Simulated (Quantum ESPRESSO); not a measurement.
Field gradients of NaScTl$_{2}$F$_{6}$ from a PBE PAW density (pw.x of a modified build of Quantum ESPRESSO, JTH datasets) with the all-electron reconstruction of Petrilli and co-workers, 30 Ha, k-mesh 5×5×5 through Γ:

```yaml
crystal:
  lattice:
    - [0.00000, 4.37572, 4.37572]
    - [4.37572, 0.00000, 4.37572]
    - [4.37572, 4.37572, 0.00000]
  atoms:
    - { symbol: Na, position: [0.50000, 0.50000, 0.50000] }
    - { symbol: Sc, position: [0.00000, 0.00000, 0.00000] }
    - { symbol: Tl, position: [0.25000, 0.25000, 0.25000] }
    - { symbol: Tl, position: [0.75000, 0.75000, 0.75000] }
    - { symbol: F, position: [0.76686, 0.23314, 0.23314] }
    - { symbol: F, position: [0.23314, 0.76686, 0.76686] }
    - { symbol: F, position: [0.23314, 0.76686, 0.23314] }
    - { symbol: F, position: [0.76686, 0.23314, 0.76686] }
    - { symbol: F, position: [0.23314, 0.23314, 0.76686] }
    - { symbol: F, position: [0.76686, 0.76686, 0.23314] }
```
Geometry: a computed entry of the Materials Project; it was not checked against measured cells. It is NaScTl2F6 in Fm-3m; whether this form has been observed was not checked. Stability against distortions was not tested. The run has no spin polarisation.

Vzz is the sum of three terms, each taken along its main axis: the smooth valence density, the ions (nucleus and frozen core) with the augmentation charges of all other spheres, and the all-electron minus smooth density in the atom's own sphere. The split hangs on the datasets.  Cores are frozen. Against all-electron runs on small test molecules, this scheme's |Vzz| missed by −6 to +4 % (−29 % in KF) on F.

```tsv
site	smooth valence density	ions and other spheres	own sphere	Vzz (a.u.)
F (atoms 5, 6, 7, 8, 9, 10)	-0.323	0.364	?	?
```

Question: What belongs in the gaps?

Answer: 
- F (atoms 5, 6, 7, 8, 9, 10), own sphere: 0.150
- F (atoms 5, 6, 7, 8, 9, 10), Vzz (a.u.): 0.191
